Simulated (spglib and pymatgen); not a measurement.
# Ca4Ge3Au5: one structure

```cif
data_Au10Ca8Ge6
_chemical_formula_sum 'Ca8 Ge6 Au10'
_space_group_name_H-M_alt 'Cm'
_space_group_IT_number 8
_space_group_name_Hall 'C -2y'
_cell_length_a 10.69550
_cell_length_b 4.52940
_cell_length_c 10.65746
_cell_angle_alpha 90.000
_cell_angle_beta 94.687
_cell_angle_gamma 90.000
loop_
_atom_site_label
_atom_site_type_symbol
_atom_site_symmetry_multiplicity
_atom_site_Wyckoff_symbol
_atom_site_fract_x
_atom_site_fract_y
_atom_site_fract_z
_atom_site_occupancy
Ca1 Ca 2 a 0.31457 0.00000 0.68927 1
Ca2 Ca 2 a 0.30989 0.50000 0.18268 1
Ca3 Ca 2 a 0.10947 0.50000 0.89880 1
Ca4 Ca 2 a 0.10881 0.00000 0.39400 1
Ge1 Ge 2 a 0.32717 0.50000 0.48796 1
Ge2 Ge 2 a 0.01544 0.00000 0.66777 1
Ge3 Ge 2 a 0.01317 0.50000 0.18379 1
Au1 Au 2 a 0.31783 0.00000 0.98992 1
Au2 Au 2 a 0.11447 0.50000 0.60363 1
Au3 Au 2 a 0.09380 0.00000 0.10900 1
Au4 Au 2 a 0.40610 0.50000 0.87698 1
Au5 Au 2 a 0.39688 0.00000 0.38861 1
```

Task: Compute the powder pattern for Cu Kα radiation (λ = 1.54184 Å).

Result: Simulated powder pattern, Cu Kα, λ = 1.54184 Å (kinematic, ideal powder, no thermal factors, no anomalous dispersion; the 30 strongest lines at most, above 1 %, up to 2θ = 90°):

```csv
2θ (°),d (Å),I/Imax (%),hkl
8.32,10.622,11,(001)
16.63,5.330,13,(200)
16.69,5.311,20,(002)
22.65,3.926,32,(-2 0 2)
22.66,3.923,77,(-1 1 1)
24.61,3.617,74,(202)
32.59,2.747,30,(-3 1 1)
33.63,2.665,26,(400)
33.67,2.662,40,(311)
33.73,2.657,75,(113)
33.75,2.655,19,(004)
39.03,2.307,22,(402)
39.12,2.303,19,(204)
39.78,2.266,100,(-3 1 3)
39.80,2.265,57,(020)
46.28,1.962,11,(-2 2 2)
47.27,1.923,26,(-5 1 1)
47.36,1.920,27,(222)
47.41,1.918,30,(-1 1 5)
48.59,1.874,20,(511)
48.73,1.869,13,(115)
53.07,1.726,14,(420)
56.97,1.616,14,(422)
57.04,1.615,13,(224)
64.47,1.445,12,(-7 1 1)
68.43,1.371,13,(-2 2 6)+(-3 1 7)
72.24,1.308,17,(-3 3 3)
72.62,1.302,12,(713)
72.80,1.299,12,(317)
77.69,1.229,12,(-1 3 5)+(-4 0 8)
```

Coordinates from mp-1227613 of the Materials Project (computed, not measured). Analysis: spglib and pymatgen, 0.01 Å.
